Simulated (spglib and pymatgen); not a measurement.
Space group Imma (No. 74); a = 5.3037 Å, b = 5.3515 Å, c = 7.3260 Å, α = β = γ = 90.00°

```
atom  site  symmetry       x       y       z
----  ----  --------  ------  ------  ------
Lu      4e       mm2  0.0000  0.7500  0.1224
Al      4b     2/m..  0.0000  0.0000  0.5000
Cu      4c     .2/m.  0.2500  0.2500  0.2500
```

**Question.** Which reflections appear in the electron diffraction pattern down [1 -1 0]?

**Answer.** one of each Friedel pair, out to 0.98 1/Å (kinematic intensities, thin crystal, no double diffraction; above 0.5 % of the strongest):

| hkl | g (1/Å) | d (Å) | I (%) |
|---|---|---|---|
| 112 | 0.381 | 2.626 | 100 |
| 1 1 -2 | 0.381 | 2.626 | 100 |
| 220 | 0.531 | 1.884 | 1.9 |
| 004 | 0.546 | 1.832 | 1.9 |
| 222 | 0.597 | 1.675 | 3.2 |
| 2 2 -2 | 0.597 | 1.675 | 3.2 |
| 224 | 0.762 | 1.313 | 99 |
| 2 2 -4 | 0.762 | 1.313 | 99 |
| 006 | 0.819 | 1.221 | 3.5 |
| 332 | 0.842 | 1.188 | 26 |
| 3 3 -2 | 0.842 | 1.188 | 26 |
| 116 | 0.861 | 1.162 | 24 |
| 1 1 -6 | 0.861 | 1.162 | 24 |
| 226 | 0.976 | 1.025 | 0.6 |
| 2 2 -6 | 0.976 | 1.025 | 0.6 |

The structure is the DFT-relaxed one (GGA, GGA+U or r2SCAN) of Materials Project entry mp-1222329. (spglib and pymatgen; tolerance 0.01 Å.)
